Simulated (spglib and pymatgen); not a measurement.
Space group Cc (No. 9); a = 6.613 Å, b = 11.342 Å, c = 9.822 Å, α = γ = 90.00°, β = 105.40°

```csv
atom,site,symmetry,x,y,z
Ce,4a,1,0.4753,0.2062,0.5664
B,4a,1,0.1667,0.5548,0.1472
B,4a,1,0.3263,0.0947,0.1929
B,4a,1,0.0095,0.0329,0.6291
B,4a,1,0.0760,0.2440,0.7175
H,4a,1,0.4041,0.0071,0.8730
H,4a,1,0.2662,0.2045,0.9163
Cl,4a,1,0.1164,0.3225,0.3710
O,4a,1,0.4661,0.0150,0.1358
O,4a,1,0.2321,0.6666,0.1883
O,4a,1,0.1237,0.1351,0.6480
O,4a,1,0.3616,0.2161,0.1613
O,4a,1,0.2941,0.4650,0.1171
O,4a,1,0.1024,0.0733,0.1205
O,4a,1,0.1197,0.2260,0.8730
O,4a,1,0.3681,0.0754,0.3492
```

Task: Decompose the zone-centre vibrations into irreducible representations and say which are IR or Raman active.

Result: Point group m, 32 atoms in the primitive cell, 96 modes. Γ = 48A' + 48A''. Acoustic: 2A' + A''. IR active: 46A' + 47A''. Raman active: 46A' + 47A''. Silent: none. (Labels as in phonopy's character tables, standard setting.)

Coordinates from mp-1203793 of the Materials Project (computed, not measured). Worked out with spglib and pymatgen to 0.01 Å.
